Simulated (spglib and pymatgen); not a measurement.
SrPrFeRuO6: one structure

Input:

```cif
data_Fe2O12Pr2Ru2Sr2
_chemical_formula_sum 'Sr2 Pr2 Fe2 Ru2 O12'
_space_group_name_H-M_alt 'P 1'
_space_group_IT_number 1
_cell_length_a 5.59754
_cell_length_b 5.64361
_cell_length_c 9.70137
_cell_angle_alpha 90.000
_cell_angle_beta 125.214
_cell_angle_gamma 90.000
loop_
_space_group_symop_operation_xyz
  'x, y, z'
loop_
_atom_site_label
_atom_site_type_symbol
_atom_site_fract_x
_atom_site_fract_y
_atom_site_fract_z
_atom_site_occupancy
Sr1 Sr 0.75390 0.72210 0.24990 1
Sr2 Sr 0.75390 0.27790 0.74990 1
Pr1 Pr 0.23820 0.20720 0.25050 1
Pr2 Pr 0.23820 0.79280 0.75050 1
Fe1 Fe 0.49950 0.25390 0.00020 1
Fe2 Fe 0.49950 0.74610 0.50020 1
Ru1 Ru 0.99960 0.25210 0.49950 1
Ru2 Ru 0.99960 0.74790 0.99950 1
O1 O 0.66690 0.25990 0.25050 1
O2 O 0.66690 0.74010 0.75050 1
O3 O 0.31230 0.76980 0.24940 1
O4 O 0.31230 0.23020 0.74940 1
O5 O 0.76260 0.02520 0.53680 1
O6 O 0.76260 0.97480 0.03680 1
O7 O 0.24730 0.53930 0.95860 1
O8 O 0.24730 0.46070 0.45860 1
O9 O 0.83300 0.46230 0.04190 1
O10 O 0.83300 0.53770 0.54190 1
O11 O 0.18680 0.97580 0.46280 1
O12 O 0.18680 0.02420 0.96280 1
```

Task: What is the symmetry of this crystal? Give space group, standard cell and sites.

Result: Monoclinic, point group m, Pearson symbol mP20; the primitive cell holds 20 atoms. Sites, in one of the equivalent choices of origin:

Space group Pc (No. 7); a = 5.598 Å, b = 5.644 Å, c = 9.701 Å, α = 90.00°, β = 125.21°, γ = 90.00°

```csv
atom,site,symmetry,x,y,z
Sr,2a,1,0.7539,0.7221,0.2499
Pr,2a,1,0.2382,0.2072,0.2505
Fe,2a,1,0.4995,0.2539,0.0002
Ru,2a,1,0.9996,0.2521,0.4995
O,2a,1,0.6669,0.2599,0.2505
O,2a,1,0.3123,0.2302,0.7494
O,2a,1,0.7626,0.0252,0.5368
O,2a,1,0.2473,0.4607,0.4586
O,2a,1,0.8330,0.4623,0.0419
O,2a,1,0.1868,0.0242,0.9628
```

The structure is the DFT-relaxed one (GGA, GGA+U or r2SCAN) of Materials Project entry mp-1218067. (spglib and pymatgen; tolerance 0.01 Å.)
